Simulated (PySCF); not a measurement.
Gas-phase reaction: GaBr₃ + 6 H ⇌ GaH₃ + 3 HBr

Energies from PySCF (xtb for GFN2), thermal terms from the rigid-rotor harmonic-oscillator model, ideal gas at 1 bar. † marks an energy on the PBE0/def2-TZVP geometry and frequencies; other levels use their own. CCSD(T) freezes the core. 6-31G* has spherical d functions here. Open shells (unrestricted): H (multiplicity 2); the rest are closed-shell singlets. GFN2 has no spin-polarisation term. B3LYP is the form with VWN-RPA correlation. Br, Ga: all electrons, no relativistic terms. GaH₃: computed as isolated molecules; such fragments, hydroxides, amides, oligomers or adducts are transient or little studied in the gas. CCSD(T) isn't extrapolated to the basis-set limit; its ΔH°(298 K) is -917.0 kJ in def2-SVP and -959.4 kJ in def2-TZVPP. The harmonic model lacks anharmonicity and excited electronic states, which grow with temperature; levels with a mode under 35 cm⁻¹ are left out. Soft modes under 120 cm⁻¹ make the harmonic entropy rough for GaBr₃.

| level | ΔE electronic, kJ | ΔH°(298 K), kJ | ΔS°(298 K), J/K | ΔG°(800 K), kJ |
|---|---|---|---|---|
| B3LYP/6-31G* | -1037 | -968 | -235 | -761 |
| CCSD(T)/def2-SVP† | -987 | -917 | -234 | -710 |
| CCSD(T)/def2-TZVPP† | -1029 | -959 | -234 | -752 |
| GFN2-xTB | -1192 | -1136 | -240 | -925 |
| HF/def2-TZVP† | -723 | -654 | -234 | -447 |
| PBE/def2-TZVP† | -988 | -918 | -234 | -711 |
| PBE0/def2-QZVP† | -992 | -922 | -234 | -715 |
| PBE0/def2-TZVP | -981 | -911 | -234 | -704 |
| LDA/def2-TZVP† | -1105 | -1035 | -234 | -828 |
| ωB97M-V/def2-TZVP† | -1028 | -958 | -234 | -751 |
| ωB97X-V/def2-TZVP† | -1019 | -949 | -234 | -743 |
ΔH° is lowest at GFN2-xTB and highest at HF/def2-TZVP†. No reference value is set beside these.
